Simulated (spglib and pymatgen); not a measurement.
# Ba(PRu)2: one structure

A powder of Ba(PRu)$_{2}$ is tetragonal.

Simulated powder pattern, Fe Kα, λ = 1.93735 Å (kinematic, ideal powder, no thermal factors, no anomalous dispersion; the 18 strongest lines at most, above 1 %, up to 2θ = 90°):

```csv
2θ (°),I/Imax (%)
18.11,26
29.26,27
36.69,37
39.34,51
43.94,100
54.89,7.3
55.15,6.9
57.36,37
60.67,3.8
65.68,6.3
70.05,23
71.11,39
71.78,18
73.86,1.7
78.03,5.4
83.42,4.7
85.49,13
88.33,1.4
```

Q: Assign Miller indices and find the cell.

A: Centring I, a = b = 4.037 Å, c = 12.309 Å, α = β = γ = 90.00°. Lines: 18.11° (002), 29.26° (101), 36.69° (004), 39.34° (103), 43.94° (112), 54.89° (105), 55.15° (114), 57.36° (200), 60.67° (202), 65.68° (211), 70.05° (204), 71.11° (116), 71.78° (213), 73.86° (107), 78.03° (008), 83.42° (215), 85.49° (220), 88.33° (222). The structure behind the pattern has space group I4/mmm (No. 139); the lines alone need not fix it.

The structure is the DFT-relaxed one (GGA, GGA+U or r2SCAN) of Materials Project entry mp-4484. By spglib and pymatgen, symprec 0.01 Å.
